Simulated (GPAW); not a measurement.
# Work function of 1T-SnTe2 monolayer at several levels, part 2 of 3

How far do functional and basis move the work function of 1T-SnTe2 monolayer?

GPAW 26.7.0; GPAW, PAW setups; layer in a repeated cell with vacuum, relaxation of atoms and in-plane cell (the session's first sound run).

So far, upper work function (eV): step 3 (plane waves, PBE) 5.13; step 4 (LDA) 5.37.

## (5) OptPBE vdW: xc = "optPBE-vdW"

Level of this step: GPAW, PAW setups; slab in vacuum (GPAW).

The same geometry under optPBE-vdW, to see how far the functional moves the levels against the vacuum (the van der Waals functionals take revPBE setups).

run.py reads:

```python
import json
import numpy as np
from ase import Atoms
from gpaw import GPAW, PW

slab = Atoms(
    ['Te', 'Sn', 'Te'],
    positions=[
        [2.05937, 1.18898, 8.00000],
        [-0.00000, 0.00000, 9.78509],
        [0.00000, 2.37795, 11.57018]],
    cell=[[4.11874, 0.0, 0.0], [-2.05937, 3.56693, 0.0], [0.0, 0.0, 19.5702]],
    pbc=[True, True, False])

slab.calc = GPAW(mode=PW(400), xc='optPBE-vdW', kpts={'size': (9, 9, 1), 'gamma': True},
                 occupations={'name': 'fermi-dirac', 'width': 0.05}, nbands='200%',
                 convergence={'density': 1e-05}, maxiter=200,
                 poissonsolver={'dipolelayer': 'xy'},
                 symmetry={'tolerance': 1e-3}, txt='slab.txt')
result = {}
energy = slab.get_potential_energy()
fermi = slab.calc.get_fermi_level()
v = slab.calc.get_electrostatic_potential().mean((0, 1)) - fermi
n = slab.calc.get_pseudo_density().mean((0, 1))
L = slab.cell[2, 2]
z = np.arange(len(v)) * L / len(v)
low, high = slab.positions[:, 2].min(), slab.positions[:, 2].max()
below, above = np.interp([low - 5.8, high + 5.8], z, v)
slopes = [np.interp(x, z, np.gradient(v, z)) for x in (low - 5.8, high + 5.8)]
eps = np.array([[slab.calc.get_eigenvalues(k, s) for k in range(len(slab.calc.get_ibz_k_points()))]
                for s in range(slab.calc.get_number_of_spins())]) - fermi
top, bottom = eps[eps < 0].max(), eps[eps > 0].min()
dipole = slab.get_dipole_moment()[2]
print(f'energy {energy:.4f} eV, Fermi level {fermi:.4f} eV, dipole {dipole:.5f} e A')
print(f'potential 5.8 A off the faces, from the Fermi level: lower {below:.4f} eV, upper {above:.4f} eV')
print(f'slope of the potential there: lower {slopes[0]:.5f}, upper {slopes[1]:.5f} eV/A')
print(f'nearest levels on the mesh: {top:.4f} and {bottom:.4f} eV')
print('magnetic moment', round(slab.get_magnetic_moment(), 3))
result.update(energy=energy, fermi=fermi, dipole=dipole, below=below, above=above, slopes=slopes, edges=[top, bottom],
              z=z.tolist(), v=v.tolist(), n=n.tolist(), positions=slab.positions.tolist(),
              forces=slab.get_forces(apply_constraint=False).tolist(), moments=slab.get_magnetic_moments().tolist())
json.dump(result, open('result.json', 'w'))
```

Run with:

```console
OMP_NUM_THREADS=1 OPENBLAS_NUM_THREADS=1 python run.py
```

What it wrote:

```text
energy -55.9250 eV, Fermi level -1.7460 eV, dipole -0.00075 e A
potential 5.8 A off the faces, from the Fermi level: lower 5.3404 eV, upper 5.3433 eV
slope of the potential there: lower 0.00001, upper -0.00001 eV/A
nearest levels on the mesh: -0.0272 and 0.0282 eV
magnetic moment 0.0
```

The job ended after 30 s (1 thread of Arm Neoverse V2, shared host; peak memory 0.41 GiB).

This step gave:

```
dipole along the normal                    : -7.49e-4 e·Å
levels nearest the Fermi level on the mesh : -0.02724, 0.02820 eV from the Fermi level
upper work function                        : 5.343 eV
lower work function                        : 5.340 eV
```

The electrostatic potential energy of an electron (without an applied field's), less the Fermi level, planar mean by z:

```
z (Å)  electrostatic potential energy of an electron (without an applied field's), less the Fermi level, planar mean (eV)
  0.0                                                                                                                5.34
  0.5                                                                                                                5.34
  1.0                                                                                                                5.34
  1.5                                                                                                                5.34
  2.0                                                                                                                5.34
  2.5                                                                                                                5.34
  3.0                                                                                                                5.34
  3.5                                                                                                                5.34
  4.0                                                                                                                5.34
  4.5                                                                                                                5.34
  5.0                                                                                                                5.32
  5.5                                                                                                                5.28
  6.0                                                                                                                5.12
  6.5                                                                                                                4.51
  7.0                                                                                                                2.22
  7.5                                                                                                               -5.18
  8.0                                                                                                               -13.8
  8.5                                                                                                               -6.59
  9.0                                                                                                               -3.00
  9.5                                                                                                               -9.50
 10.0                                                                                                               -10.6
 10.5                                                                                                               -3.37
 11.0                                                                                                               -5.39
 11.5                                                                                                               -13.7
 12.0                                                                                                               -6.76
 12.5                                                                                                                1.60
 13.0                                                                                                                4.34
 13.5                                                                                                                5.08
 14.0                                                                                                                5.27
 14.5                                                                                                                5.32
 15.0                                                                                                                5.34
 15.5                                                                                                                5.34
 16.0                                                                                                                5.34
 16.5                                                                                                                5.34
 17.0                                                                                                                5.34
 17.5                                                                                                                5.34
 18.0                                                                                                                5.34
 18.5                                                                                                                5.34
 19.0                                                                                                                5.34
```

The upper face's work function is 5.343 eV, against 5.134 eV in the first plane-wave PBE run at this geometry.

## (6) Self-consistent run: xc = "RPBE"

The same geometry under RPBE, to see how far the functional moves the levels against the vacuum.

run.py, as its differences from that of step 5:

```diff
@@ -14,3 +14,3 @@
 
-slab.calc = GPAW(mode=PW(400), xc='optPBE-vdW', kpts={'size': (9, 9, 1), 'gamma': True},
+slab.calc = GPAW(mode=PW(400), xc='RPBE', kpts={'size': (9, 9, 1), 'gamma': True},
                  occupations={'name': 'fermi-dirac', 'width': 0.05}, nbands='200%',
```

What it wrote:

```text
energy -9.6370 eV, Fermi level -1.5064 eV, dipole -0.00075 e A
potential 5.8 A off the faces, from the Fermi level: lower 5.0379 eV, upper 5.0408 eV
slope of the potential there: lower 0.00002, upper -0.00002 eV/A
nearest levels on the mesh: -0.0363 and 0.0232 eV
magnetic moment 0.0
```

Wall time 24 s (1 thread); peak memory 0.22 GiB.

This step gave:

```
dipole along the normal                    : -7.48e-4 e·Å
levels nearest the Fermi level on the mesh : -0.03630, 0.02324 eV from the Fermi level
upper work function                        : 5.041 eV
lower work function                        : 5.038 eV
```

The upper face's work function is 5.041 eV, against 5.134 eV in the first plane-wave PBE run at this geometry.

## (7) Self-consistent run: xc = "revPBE"

The same geometry under revPBE, to see how far the functional moves the levels against the vacuum.

run.py, as its differences from that of step 6:

```diff
@@ -14,3 +14,3 @@
 
-slab.calc = GPAW(mode=PW(400), xc='RPBE', kpts={'size': (9, 9, 1), 'gamma': True},
+slab.calc = GPAW(mode=PW(400), xc='revPBE', kpts={'size': (9, 9, 1), 'gamma': True},
                  occupations={'name': 'fermi-dirac', 'width': 0.05}, nbands='200%',
```

What it wrote:

```text
energy -9.7532 eV, Fermi level -1.5172 eV, dipole -0.00075 e A
potential 5.8 A off the faces, from the Fermi level: lower 5.0397 eV, upper 5.0426 eV
slope of the potential there: lower 0.00002, upper -0.00002 eV/A
nearest levels on the mesh: -0.0335 and 0.0256 eV
magnetic moment 0.0
```

The job ended after 24 s (1 thread; peak memory 0.22 GiB).

Numbers from this step:

* dipole along the normal: -7.49e-4 e·Å
* levels nearest the Fermi level on the mesh: -0.03349, 0.02560 eV from the Fermi level
* upper work function: 5.043 eV
* lower work function: 5.040 eV

The upper face's work function is 5.043 eV, against 5.134 eV in the first plane-wave PBE run at this geometry.

## (8) Self-consistent run: xc = "vdW-DF2"

The same geometry under vdW-DF2, to see how far the functional moves the levels against the vacuum (the van der Waals functionals take revPBE setups).

run.py, as its differences from that of step 7:

```diff
@@ -14,3 +14,3 @@
 
-slab.calc = GPAW(mode=PW(400), xc='revPBE', kpts={'size': (9, 9, 1), 'gamma': True},
+slab.calc = GPAW(mode=PW(400), xc='vdW-DF2', kpts={'size': (9, 9, 1), 'gamma': True},
                  occupations={'name': 'fermi-dirac', 'width': 0.05}, nbands='200%',
```

What it wrote:

```text
energy -315.5933 eV, Fermi level -1.8007 eV, dipole -0.00075 e A
potential 5.8 A off the faces, from the Fermi level: lower 5.4697 eV, upper 5.4726 eV
slope of the potential there: lower -0.00006, upper 0.00006 eV/A
nearest levels on the mesh: -0.0142 and 0.0320 eV
magnetic moment 0.0
```

The job ended after 32 s (1 thread; peak memory 0.41 GiB).

Numbers from this step:

```
levels nearest the Fermi level on the mesh : -0.01417, 0.03201 eV from the Fermi level
upper work function                        : 5.473 eV
lower work function                        : 5.470 eV
```

Table of electrostatic potential energy of an electron (without an applied field's), less the Fermi level, planar mean by z:

z (Å), electrostatic potential energy of an electron (without an applied field's), less the Fermi level, planar mean (eV) and a bar from the least value:
```
        0        5.5 ##############################
        1        5.5 ##############################
        2        5.5 ##############################
        3        5.5 ##############################
        4        5.5 ##############################
        5        5.5 ##############################
        6        5.2 ##############################
        7        2.2 #########################
        8      -13.9 
        9       -3.2 #################
       10      -10.8 #####
       11       -5.5 #############
       12       -6.8 ###########
       13        4.4 ############################
       14        5.4 ##############################
       15        5.5 ##############################
       16        5.5 ##############################
       17        5.5 ##############################
       18        5.5 ##############################
       19        5.5 ##############################
```

The upper face's work function is 5.473 eV, against 5.134 eV in the first plane-wave PBE run at this geometry.

## (9) Real-space grid: mode = "fd"

A real-space grid is a second complete basis, so it checks the plane-wave result.

run.py, as its differences from that of step 8:

```diff
@@ -3,3 +3,3 @@
 from ase import Atoms
-from gpaw import GPAW, PW
+from gpaw import GPAW
 
@@ -14,3 +14,3 @@
 
-slab.calc = GPAW(mode=PW(400), xc='vdW-DF2', kpts={'size': (9, 9, 1), 'gamma': True},
+slab.calc = GPAW(mode='fd', h=0.18, xc='PBE', kpts={'size': (9, 9, 1), 'gamma': True},
                  occupations={'name': 'fermi-dirac', 'width': 0.05}, nbands='200%',
```

What it wrote:

```text
energy -10.7208 eV, Fermi level -5.1345 eV, dipole -0.00021 e A
potential 5.8 A off the faces, from the Fermi level: lower 5.1330 eV, upper 5.1360 eV
slope of the potential there: lower -0.00001, upper 0.00001 eV/A
nearest levels on the mesh: -0.0274 and 0.0308 eV
magnetic moment 0.0
```

Wall time 95 s (1 thread); peak memory 0.56 GiB.

Numbers from this step:

* dipole along the normal: -2.08e-4 e·Å
* levels nearest the Fermi level on the mesh: -0.02737, 0.03081 eV from the Fermi level
* upper work function: 5.136 eV
* lower work function: 5.133 eV

[end of part 2 of 3]

[Logs are printed without paths, hosts, clocks, repeated set-up lines and the standing remarks that a program may print on its own settings, such as how far it seeks lower states.]

[Hosts, paths, dates, database ids (printed as entryN), source tags and the programs' standing remarks are cut or masked in the printed files.]
